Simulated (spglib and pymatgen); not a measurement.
```
CELL_PARAMETERS angstrom
      6.18589    -1.87583     0.00000
      6.18589     1.87583     0.00000
     -2.08585     0.00000     5.43231
ATOMIC_POSITIONS crystal
  Ca 0.10512 0.10512 0.82955
  Ca 0.89488 0.89488 0.17045
  Mg 0.35169 0.35169 0.63832
  Mg 0.64831 0.64831 0.36168
```

**Question.** Convert this structure to an XYZ file.

**Answer.** 
```xyz
4
Lattice="6.1859 -1.8758 0.0000 6.1859 1.8758 0.0000 -2.0858 0.0000 5.4323" Properties=species:S:1:pos:R:3 pbc="T T T"
Ca    -0.4298     0.0000     4.5064
Ca    10.7157     0.0000     0.9259
Mg     3.0196     0.0000     3.4676
Mg     7.2663     0.0000     1.9648
```

Coordinates from mp-1039350 of the Materials Project (computed, not measured). (spglib and pymatgen; tolerance 0.01 Å.)
